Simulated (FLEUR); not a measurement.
Input and output of a self-consistent single point for AlN (P6_3mc, 4 atoms in the cell) (FLEUR).

Method: PBE, all-electron FLAPW (FLEUR), scalar-relativistic valence.

The change in words: lattice scaled by 0.98. Reference geometry:
```
AlN
1.0
    3.13485     0.00000     0.00000
   -1.56742     2.71486     0.00000
    0.00000     0.00000     5.02699
Al N
2 2
Direct
  0.66667   0.33333   0.49929
  0.33333   0.66667   0.99929
  0.66667   0.33333   0.88071
  0.33333   0.66667   0.38071
```

Reference input (self-consistent single point, DFT, PBE, all-electron FLAPW (FLEUR), scalar-relativistic valence): Kmax = 4.6 1/bohr; GmaxXC = 16.1 1/bohr; xcFunctional = pbe; jspins = 1; l_soc = F; mode = hist; fermiSmearingEnergy = 0.0001 Htr; mesh (inpgen div1-3) = 12 12 7; inpgen gamma flag = true; Gmax = 16.1 1/bohr; numbands = 0; maxIterBroyd = 99. This run's input differs from it in these lines:

```diff
@@ -3,6 +3,6 @@
 &input film=f /
-1.0000000000 0.0000000857 0.0000000000
--0.5000000742 0.8660253609 0.0000000000
-0.0000000000 0.0000000000 1.6035851602
-5.9240021210
+1.0000000000 0.0000001603 0.0000000000
+-0.5000001388 0.8660253236 0.0000000000
+0.0000000000 0.0000000000 1.6035850946
+5.8055221746
 1.0 1.0 1.0
@@ -45,5 +45,5 @@
          <bravaisMatrix>
-            <row-1>    5.9240021210000000     0.0000005076869818     0.0000000000000000</row-1>
-            <row-2>   -2.9620015000609574     5.1303360748113906     0.0000000000000000</row-2>
-            <row-3>    0.0000000000000000     0.0000000000000000     9.4996418902289239</row-3>
+            <row-1>    5.8055221746000001     0.0000009306252046     0.0000000000000000</row-1>
+            <row-2>   -2.9027618931064780     5.0277292199249404     0.0000000000000000</row-2>
+            <row-3>    0.0000000000000000     0.0000000000000000     9.3096488255583392</row-3>
          </bravaisMatrix>
```

Output (repeated stretches shortened):

```
 Iteration:     1   Distance:      28.50181648 me/bohr^3
 Iteration:     2   Distance:      24.80297508 me/bohr^3
 Iteration:     3   Distance:       8.56756647 me/bohr^3
 Iteration:     4   Distance:       5.11663786 me/bohr^3
 Iteration:     5   Distance:       0.83071516 me/bohr^3
   [... 6 lines left out ...]
 Iteration:    12   Distance:       0.00012429 me/bohr^3
 Iteration:    13   Distance:       0.00007394 me/bohr^3
 Iteration:    14   Distance:       0.00003345 me/bohr^3
 Iteration:    15   Distance:       0.00000094 me/bohr^3
 Reset of history
 Run finished successfully
 Stop message:
   Structural relaxation: new displacements generated

[file out, last iteration]
             iter=     16
[...]
          total density-effective poten   -9.0679213470E+02
          total charge density-energy d   -5.1309320427E+01
 Updated energy parameters for spin:           1
[...]
 fermi energy and band-weighting factors:

[...]
FERMIE:
          first approx. to ef    (T=0)  :   0.264751 htr   (energy of the highest occ. eigenvalue)
          number of occ. states  (T=0)  :        608
          first approx. to seigv (T=0)  :   1.108045 htr
          sum of weights of occ. states :   8.000000
          sum of semicore charge        :   0.000000 e
FERHIS:  Fermi-Energy by histogram:
          bandgap                     :   0.167290 htr
   [... lines left out ...]
          charge neutrality (T=0)     :   0.000000    (zero if the highest occ. eigenvalue is "entirely" occupied)
 Direct bandgap for spin            1 :   0.16729045994939701       Htr
 ---->    free energy=                      -595.3589859838 htr
   [... lines left out ...]
      extrapolation for T->0
 ---->    total electron energy=            -595.3589859838 htr
 ***** TOTAL FORCES ON ATOMS *****
 TOTAL FORCE FOR ATOM TYPE=  1  X= -2.903   Y=  1.676   Z=  4.648
                       FX_TOT= 0.000000 FY_TOT= 0.000000 FZ_TOT=-0.000498
 TOTAL FORCE FOR ATOM TYPE=  2  X= -2.903   Y=  1.676   Z= -1.111
                       FX_TOT= 0.000000 FY_TOT= 0.000000 FZ_TOT= 0.000453
```

The run converged in 15 iterations. FLEUR gives forces in its relaxation mode, with a further iteration, so its stop message speaks of a relaxation. Against the reference run the free energy rises by 23.8 meV/atom, the largest force goes from 0.002 to 0.026 eV/Å and the gap on the mesh goes from 4.014 to 4.552 eV.

The starting cell comes from a database of computed structures (which also holds hypothetical and non-ambient phases and stackings), without a prior relaxation at this level. Its lattice was rescaled by a random factor within 2.5 % of one. For this run, on top of that: lattice scaled by 0.98. Values depend on the basis (sphere radii, cutoffs, local orbitals), which need not be converged.

Cost on one core of a shared machine: roughly 2 min.
